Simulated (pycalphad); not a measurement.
Computed with pycalphad from the COST 507 light-alloy database (1999), at 1 atm. These are 1990s assessments: newer ones move some temperatures and phases. Phase fractions are per mole of atoms. Diffusion is slow at the low end, where real alloys seldom reach equilibrium.

Give the equilibrium state of Ti-62.85Ta (at.%) at 277 °C.

bcc, fraction 0.678, with 92.3 Ta at.%; hcp, fraction 0.322, with 0.81 Ta at.%.

Give the equilibrium state of Ti-62.85Ta (at.%) at 2227 °C.

bcc, fraction 0.895, with 64.6 Ta at.%; liquid, fraction 0.105, with 48.0 Ta at.%.
